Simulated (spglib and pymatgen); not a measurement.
This cell was written in a non-standard basis with a shifted origin.

```
PrCuO2
1.0
   -9.44780     6.03730     2.77363
   -7.10263     8.89653     1.95125
   -2.37694    -1.31895    -2.63853
Cu O Pr
2 4 2
Direct
  0.93463   0.56924   0.65653
  0.93463   0.06924   0.15653
  0.82884   0.51634   0.70943
  0.82884   0.01634   0.20943
  0.04042   0.62214   0.60363
  0.04042   0.12214   0.10363
  0.43463   0.31924   0.90653
  0.43463   0.81924   0.40653
```

Question: Find the space group, the conventional cell and the occupied Wyckoff positions.

Answer: Trigonal, point group -3m, Pearson symbol hR4; the primitive cell holds 4 atoms. Sites, in one of the equivalent choices of origin:

Space group R-3m, hexagonal axes (No. 166); a = b = 3.788 Å, c = 17.012 Å, α = β = 90.00°, γ = 120.00°

```json
[
 {"atom": "Pr", "site": "3b", "symmetry": "-3m", "x": "0.0000", "y": "0.0000", "z": "0.5000"},
 {"atom": "Cu", "site": "3a", "symmetry": "-3m", "x": "0.0000", "y": "0.0000", "z": "0.0000"},
 {"atom": "O", "site": "6c", "symmetry": "3m", "x": "0.0000", "y": "0.0000", "z": "0.1058"}
]
```

Structure: Materials Project mp-13694, relaxed with DFT. (spglib and pymatgen; tolerance 0.01 Å.)
